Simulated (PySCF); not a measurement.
Gas-phase reaction: 4 InCH₃ ⇌ 4 InH + C₄H₈ (cyclic)

Computed with PySCF (xtb for GFN2) and rigid-rotor harmonic-oscillator thermochemistry at 1 bar. † marks an energy on the PBE0/def2-TZVP geometry and frequencies; other levels use their own. MP2 and CCSD(T) freeze the core. All species are closed-shell singlets. In: scalar-relativistic def2 core potential, no spin-orbit coupling. InCH₃, InH: computed as isolated molecules; such fragments, hydroxides, amides, oligomers or adducts are transient or little studied in the gas. MP2 isn't extrapolated to the basis-set limit; its ΔH°(298 K) is 175.2 kJ in def2-SVP and 239.4 kJ in def2-TZVPP. CCSD(T) isn't extrapolated to the basis-set limit. The harmonic model lacks anharmonicity and excited electronic states, which grow with temperature; levels with a mode under 35 cm⁻¹ are left out.

```
level               ΔE electronic, kJ  ΔH°(298 K), kJ  ΔS°(298 K), J/K  ΔG°(2000 K), kJ
------------------  -----------------  --------------  ---------------  ---------------
BLYP/def2-TZVP†                   227             204               56               98
CCSD(T)/def2-SVP†                 175             152               56               46
GFN2-xTB                         -118            -141               53             -245
HF/def2-TZVP†                     170             147               56               41
MP2/def2-TZVPP†                   262             239               56              133
PBE/def2-TZVP†                    226             203               56               97
PBE0/def2-SVP†                    181             158               56               52
r2SCAN/def2-TZVP†                 237             214               56              108
LDA/def2-TZVP†                    223             199               56               94
ωB97M-V/def2-TZVP†                214             191               56               85
ωB97X-V/def2-TZVP†                206             182               56               77
```
ΔH° is lowest at GFN2-xTB and highest at MP2/def2-TZVPP†. No reference value is set beside these.
